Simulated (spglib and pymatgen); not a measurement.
La7CoI12: a form to analyse

```
La7CoI12
1.0
    8.13804     4.69850     3.69103
   -8.13804     4.69850     3.69103
    0.00000    -9.39700     3.69103
La Co I
7 1 12
Direct
  0.60410   0.80450   0.53420
  0.53420   0.60410   0.80450
  0.80450   0.53420   0.60410
  0.39610   0.19390   0.46660
  0.46660   0.39610   0.19390
  0.19390   0.46660   0.39610
  0.98690   0.98690   0.98690
  0.49770   0.49770   0.49770
  0.81600   0.42480   0.27090
  0.27090   0.81600   0.42480
  0.42480   0.27090   0.81600
  0.18370   0.57540   0.72890
  0.72890   0.18370   0.57540
  0.57540   0.72890   0.18370
  0.10580   0.34070   0.02480
  0.02480   0.10580   0.34070
  0.34070   0.02480   0.10580
  0.89290   0.65040   0.97670
  0.97670   0.89290   0.65040
  0.65040   0.97670   0.89290
```

**Question.** Give the reciprocal lattice vectors (with 2π) and the volume of the Brillouin zone.

**Answer.** rows in 1/Å:
```
 0.3860   0.2229   0.5674
-0.3860   0.2229   0.5674
 0.0000  -0.4458   0.5674
```

Zone volume 0.2929 Å⁻³.

**Question.** How many irreducible k-points remain of a Γ-centred 6×6×6 mesh, with time reversal?

**Answer.** 40 of 216.

Coordinates from mp-1223204 of the Materials Project (computed, not measured). (spglib and pymatgen; tolerance 0.01 Å.)
